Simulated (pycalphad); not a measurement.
Computed with pycalphad from the COST 507 light-alloy database (1999), at 1 atm. The data set is of 1999 and partly superseded. Phase fractions are per mole of atoms.

Alloy Zr-14.97Al (at.%). At 1910 K the liquid holds 15.4 and the BCC_A2 solid 6.51 at.% Al; the final invariant liquid holds 29.8 at.%.

Question: Use the Scheil equation x_L = x₀ f_L^(k−1) with a constant partition coefficient to estimate the liquid left at the invariant point, and compare with a stepwise Scheil-Gulliver run on the full database.

Answer: k = 0.42, so f_L = (29.8/14.97)^(1/(k − 1)) ≈ 0.30. The stepwise run (steps of 4 K), in which k changes along the path, leaves 0.16 at 1649 K.

BCC_A2 is bcc.
